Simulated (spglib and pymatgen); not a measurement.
Space group Pmc2₁ (No. 26); a = 11.467 Å, b = 5.500 Å, c = 5.568 Å, α = 90.00°, β = 90.00°, γ = 90.00°

```
atom  site  symmetry       x       y       z
----  ----  --------  ------  ------  ------
Cs      2b       m..  0.5000  0.2607  0.2487
Nd      2a       m..  0.0000  0.2504  0.2818
Nb      4c         1  0.2003  0.7489  0.2416
O       4c         1  0.1419  0.0339  0.0106
O       2a       m..  0.0000  0.6708  0.2068
O       4c         1  0.3550  0.1984  0.7475
O       4c         1  0.1905  0.4463  0.4263
```

**Question.** Which lines does a powder of this crystal give with Cu Kα1 radiation (λ = 1.54056 Å)?

**Answer.** Simulated powder pattern, Cu Kα1, λ = 1.54056 Å (kinematic, ideal powder, no thermal factors, no anomalous dispersion; the 30 strongest lines at most, above 1 %, up to 2θ = 90°):

| 2θ (°) | I/Imax (%) | hkl |
|---|---|---|
| 7.70 | 29 | (100) |
| 15.44 | 4.6 | (200) |
| 23.25 | 5.4 | (300) |
| 27.58 | 100 | (211) |
| 31.17 | 9.0 | (400) |
| 32.12 | 20 | (002) |
| 32.53 | 18 | (020) |
| 32.72 | 5.2 | (311) |
| 35.82 | 2.9 | (202) |
| 36.20 | 3.0 | (220) |
| 38.91 | 12 | (411) |
| 39.25 | 3.5 | (500) |
| 45.37 | 8.4 | (402) |
| 45.68 | 8.5 | (420) |
| 45.82 | 5.6 | (511) |
| 46.37 | 19 | (022) |
| 47.54 | 5.2 | (600) |
| 52.50 | 2.9 | (322) |
| 53.30 | 3.3 | (611) |
| 54.53 | 14 | (213) |
| 55.07 | 16 | (231) |
| 56.93 | 6.2 | (422) |
| 58.53 | 3.6 | (602) |
| 58.79 | 3.5 | (620) |
| 62.33 | 5.2 | (431)+(522) |
| 68.58 | 5.5 | (622) |
| 69.82 | 6.3 | (811) |
| 74.55 | 5.1 | (233) |
| 87.78 | 3.5 | (813) |
| 88.22 | 4.0 | (831) |

Coordinates from mp-554929 of the Materials Project (computed, not measured). By spglib and pymatgen, symprec 0.01 Å.
